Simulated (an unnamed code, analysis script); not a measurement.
## YCo5: energy and field at fixed moment, checked by hand

For YCo5, rebuild E(M) from the holding fields alone, and find where a free run should settle.

Program: the unnamed code. Level of theory: PBE, PAW set soft_1. Results are calculated unless marked as measured.

**1. The starting structure**

It takes space group P6/mmm (No. 191, hexagonal). The conventional cell has a = 4.942 Å, b = 4.942 Å, c = 3.976 Å, α = 90.00°, β = 90.00°, γ = 120.00°. Nearest to Y lie 18 Co at 2.85 to 3.17 Å. Co has 9 Co at 2.45 to 2.85 Å and 3 Y at 2.85 Å nearest. Co has 8 Co at 2.45 to 2.47 Å and 4 Y at 3.17 Å nearest. Farther neighbours are not listed.

Coordinates:

```
Y Co
1.0
     4.94200    0.00000    0.00000
    -2.47100    4.27990    0.00000
     0.00000    0.00000    3.97600
Y Co
1 5
Direct
  0.00000 0.00000 0.00000
  0.33333 0.66667 0.00000
  0.66667 0.33333 0.00000
  0.50000 0.00000 0.50000
  0.50000 0.50000 0.50000
  0.00000 0.50000 0.50000
```

The cell of this run holds 6 atoms, 5 of them with a starting moment; values «a cell» refer to the cell of the run in question.

**2. One of the runs**

File input.yaml:

```yaml
crystal:
  lattice:
    - [4.942, 0.0, 0.0]
    - [-2.471, 4.2798975455, 0.0]
    - [0.0, 0.0, 3.976]
  atoms:
    - { symbol: "Y", position: [0.0, 0.0, 0.0] }
    - { symbol: Co, position: [0.3333333333, 0.6666666667, 0.0], spin: 0.207 }
    - { symbol: Co, position: [0.6666666667, 0.3333333333, 0.0], spin: 0.207 }
    - { symbol: Co, position: [0.5, 0.0, 0.5], spin: 0.207 }
    - { symbol: Co, position: [0.5, 0.5, 0.5], spin: 0.207 }
    - { symbol: Co, position: [0.0, 0.5, 0.5], spin: 0.207 }
magnetization:
  spin_polarized: true
  initial_magnetization: 1.035
  spin_locking: { lock_magnetization: hard }
kpoints:
  mp_grid: { grid: [9, 9, 10] }
hamiltonian:
  xc: pbe
  pseudopotentials: { kind: paw, paw: { folder: soft_1 } }
scf:
  occupations: { method: fermi_dirac, width: 0.05 }
  max_iter: 120
  convergence: { dr2_threshold: 1.0e-08 }
  lower_state_search: "off"
basis:
  ecutwfc: 420.0
```

Command:

```
$ dft run input.yaml --threads 1 --pin off --max-ram 2560MiB --backend cpu --events-out ev --progress --plain --runs-dir out
```

Numbers of over 12 decimals in the logs are rounded to 6 here.

Log:

```text
Engine: dft, x86_64-unknown-linux-gnu
Pseudopotentials: kind: paw
Pseudopotential: Y, paw, valence charge 11, recommended cutoff 420 eV (normal), soft_1/Y.paw
Pseudopotential: Co, paw, valence charge 17, recommended cutoff 420 eV (normal), soft_1/Co.paw
Functional definition: PBE
  parameter kappa = 0.804
  parameter beta = 0.066725
  exchange = pbe_x(kappa = kappa, mu = beta*pi^2/3)
[...]
E_nonlocal   = 2198.227343
  E_hartree    = 7519.381756
  E_xc         = -639.339824
  E_vxc        = -798.349655  (∫ρ·V_xc dr)
  E_paw        = -10673.321743  (= ΣΔE_a)
  E_vpaw       = -2811.725401  (= ΣTr[D̂ρ^β])
  E_aug_tail   = 0.000003  (compensation charges beyond the density's cutoff)
  E_ewald      = -12738.618455
  E_smearing   = -0.126202  (= −TS)
  E_closure    = 0.000000  (closes the sum)
  Σ components = -29479.396242   (vs F -29479.396242, Δ=0.00e0)
[key lines of the parts left out:]
SCF converged after 24 iterations
Magnetization: 1.0350 μB (48.5175 up, 47.4825 down)
Free energy (F): -29479.396242 eV
Fermi energy:    15.354812 (↑ 15.290985, ↓ 15.418638) eV
```

Wall time 3.1 min (1 thread of Intel Xeon at 2.50GHz (Skylake/Cascade Lake), shared host); peak memory 0.69 GiB.

**3. The table**

The runs differ in the fixed total moment M alone. Energies count from a run without spin. The field is B = (E_F↑ − E_F↓)/2μB.

| M (μB a cell) | E (meV a cell) | B (T) |
| --- | --- | --- |
| 1.035 | -64.13 | -1103 |
| 2.069 | -148.35 | -1677 |
| 3.104 | -261.88 | -2089 |
| 4.138 | -395.94 | -2395 |
| 5.173 | -551.18 | -2787 |
| 6.207 | -725.97 | -2889 |
| 7.242 | ? | 283 |
| 8.277 | -685.03 | 4484 |
| 9.311 | -319.31 | 7898 |

Wanted: E at M = 7.242 μB.

**4. The relation**

Moving δN electrons from the down to the up channel costs (E_F↑ − E_F↓) δN and raises M by 2 μB δN, so dE/dM = (E_F↑ − E_F↓)/2μB = B, and one tesla is 0.05788 meV per μB. Between neighbours the trapezoid rule gives ΔE ≈ ½ (B₁ + B₂) ΔM × 0.05788:

| from M | to M | ΔE by the rule (meV) | ΔE of the runs (meV) |
| --- | --- | --- | --- |
| 1.035 | 2.069 | -83.17 | -84.22 |
| 2.069 | 3.104 | -112.79 | -113.53 |
| 3.104 | 4.138 | -134.19 | -134.06 |
| 4.138 | 5.173 | -155.24 | -155.24 |
| 5.173 | 6.207 | -169.87 | -174.78 |
| 6.207 | 7.242 | -78.05 | ? |
| 7.242 | 8.277 | 142.81 | ? |
| 8.277 | 9.311 | 370.54 | 365.72 |

So E(7.242) ≈ -725.97 + ½ × (-2889 + 283) × 1.035 × 0.05788 = -804.0 meV.

**5. Where the field vanishes**

B changes sign from negative to positive between 6.207 and 7.242 μB, a minimum of E. Linear interpolation puts B = 0 at M = 6.207 + 2889 × 1.035 / 3173 = 7.15 μB.

**6. Results**

```yaml
predicted_energy: -804 meV
computed_energy: -818 meV
moment_at_b_0_by_hand_and_by_a_free_run: 7.15 and 7.16 μB
```

In words: The rule predicts -804.0 meV, and the run gave -817.7 meV; the trapezoid rule takes B as linear between the points. A free run settled at 7.16 μB, against 7.15 μB by hand. From M = 0, with E = 0 and B = 0, the rule would give -33 meV at the first row against -64.1, so these runs don't join the state without spin smoothly. Only parallel starts were used; spin–orbit coupling and spin fluctuations are left out. Energies are free energies at a smearing of 0.05 eV, and with partly filled levels differences shift, at times strongly, as the smearing goes to zero. In doubt: the program's search for lower states was switched off, so a lower magnetic state than those reached may exist.

[Logs and program files are shortened in this print: banners, set-up blocks, solver, clock and traceback lines can be left out without a mark of their own.]

[Logs are printed without paths, hosts, clocks, repeated set-up lines and the standing remarks that a program may print on its own settings, such as how far it seeks lower states.]

[Hosts, paths, dates, database ids (printed as entryN), source tags and the programs' standing remarks are cut or masked in the printed files.]
